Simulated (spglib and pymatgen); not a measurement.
Space group P-3m1 (No. 164); a = b = 3.856 Å, c = 8.308 Å, α = β = 90.00°, γ = 120.00°

```
atom  site  symmetry       x       y       z
----  ----  --------  ------  ------  ------
Sm      2d       3m.  0.3333  0.6667  0.1791
C       1b      -3m.  0.0000  0.0000  0.5000
N       2c       3m.  0.0000  0.0000  0.3511
O       2d       3m.  0.6667  0.3333  0.1032
```

**Question.** List the spots of the zero-order Laue zone for the beam along [101].

**Answer.** one of each Friedel pair, out to 0.97 1/Å (kinematic intensities, thin crystal, no double diffraction; above 0.5 % of the strongest):

```
hkl      g (1/Å)  d (Å)  I (%)
-------  -------  -----  -----
010        0.299  3.339    6.2
1 0 -1     0.323  3.098    1.5
1 -1 -1    0.323  3.098    100
1 1 -1     0.532  1.878    4.3
1 -2 -1    0.532  1.878    4.3
2 -1 -2    0.572  1.749    7.7
020        0.599  1.670    2.2
2 0 -2     0.646  1.549    0.6
2 -2 -2    0.646  1.549     14
1 2 -1     0.801  1.248     19
2 1 -2     0.828  1.208    8.2
3 -1 -3    0.871  1.148    0.7
3 -2 -3    0.871  1.148     11
030        0.898  1.113     22
3 0 -3     0.968  1.033    7.7
3 -3 -3    0.968  1.033    7.7
```

Coordinates from mp-9499 of the Materials Project (computed, not measured). Worked out with spglib and pymatgen to 0.01 Å.
